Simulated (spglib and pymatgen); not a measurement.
Space group P-62m (No. 189); a = b = 7.5288 Å, c = 4.6399 Å, α = β = 90.00°, γ = 120.00°

| atom | site | symmetry | x | y | z |
|---|---|---|---|---|---|
| Tb | 3f | m2m | 0.0000 | 0.5710 | 0.0000 |
| Mg | 3g | m2m | 0.7572 | 0.7572 | 0.5000 |
| Tl | 2d | -6.. | 0.3333 | 0.6667 | 0.5000 |
| Tl | 1a | -62m | 0.0000 | 0.0000 | 0.0000 |

Expand the sites to the full conventional cell.

9 atoms, in fractional coordinates:

| atom | x | y | z |
|---|---|---|---|
| Tb | 0.0000 | 0.5710 | 0.0000 |
| Tb | 0.4290 | 0.4290 | 0.0000 |
| Tb | 0.5710 | 0.0000 | 0.0000 |
| Mg | 0.0000 | 0.2428 | 0.5000 |
| Mg | 0.2428 | 0.0000 | 0.5000 |
| Mg | 0.7572 | 0.7572 | 0.5000 |
| Tl | 0.3333 | 0.6667 | 0.5000 |
| Tl | 0.6667 | 0.3333 | 0.5000 |
| Tl | 0.0000 | 0.0000 | 0.0000 |

Structure: Materials Project mp-1206540, relaxed with DFT. (spglib and pymatgen; tolerance 0.01 Å.)
